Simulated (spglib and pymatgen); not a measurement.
Ce(CoB)4: a form to analyse

```cif
data_B8Ce2Co8
_chemical_formula_sum 'Ce2 Co8 B8'
_space_group_name_H-M_alt 'P42/nmc :1'
_space_group_IT_number 137
_space_group_name_Hall 'P 4n 2n -1n'
_cell_length_a 5.04372
_cell_length_b 5.04372
_cell_length_c 7.03329
_cell_angle_alpha 90.000
_cell_angle_beta 90.000
_cell_angle_gamma 90.000
loop_
_space_group_symop_operation_xyz
  'x, y, z'
  '-y+1/2, x+1/2, z+1/2'
  '-x, -y, z'
  'y+1/2, -x+1/2, z+1/2'
  'x+1/2, -y+1/2, -z+1/2'
  '-y, -x, -z'
  '-x+1/2, y+1/2, -z+1/2'
  'y, x, -z'
  '-x+1/2, -y+1/2, -z+1/2'
  'y, -x, -z'
  'x+1/2, y+1/2, -z+1/2'
  '-y, x, -z'
  '-x, y, z'
  'y+1/2, x+1/2, z+1/2'
  'x, -y, z'
  '-y+1/2, -x+1/2, z+1/2'
loop_
_atom_site_label
_atom_site_type_symbol
_atom_site_symmetry_multiplicity
_atom_site_Wyckoff_symbol
_atom_site_fract_x
_atom_site_fract_y
_atom_site_fract_z
_atom_site_occupancy
Ce1 Ce 2 b 0.00000 0.00000 0.50000 1
Co1 Co 8 g 0.00000 0.24786 0.13752 1
B1 B 8 g 0.32678 0.00000 0.15824 1
```

**Question.** Compute the powder pattern for Cu Kα radiation (λ = 1.54184 Å).

**Answer.** Simulated powder pattern, Cu Kα, λ = 1.54184 Å (kinematic, ideal powder, no thermal factors, no anomalous dispersion; the 30 strongest lines at most, above 1 %, up to 2θ = 90°):

```tsv
2θ (°)	d (Å)	I/Imax (%)	hkl
21.68	4.099	13	(101)
24.97	3.566	30	(110)
25.33	3.517	6.5	(002)
31.00	2.885	23	(102)
35.60	2.522	16	(200)
35.86	2.504	31	(112)
37.90	2.374	38	(201)
42.07	2.148	100	(211)
42.52	2.126	61	(103)
44.19	2.049	16	(202)
47.91	1.899	20	(212)
51.23	1.783	4.2	(220)
53.36	1.717	7.5	(203)
57.81	1.595	7.6	(310)
57.99	1.590	12	(222)
58.53	1.577	7.5	(114)
61.09	1.517	4.9	(302)
64.11	1.453	10	(312)
64.62	1.442	4.8	(204)
68.37	1.372	21	(321)
68.70	1.366	15	(303)
69.36	1.355	7.2	(105)
72.75	1.300	3.2	(322)
75.38	1.261	12	(400)
76.01	1.252	23	(224)
77.74	1.228	5.9	(205)
80.46	1.194	2.9	(215)
81.47	1.181	5.3	(314)
83.71	1.155	3.2	(412)
87.62	1.114	8.9	(421)+(116)
```

The structure is the DFT-relaxed one (GGA, GGA+U or r2SCAN) of Materials Project entry mp-22165. By spglib and pymatgen, symprec 0.01 Å.
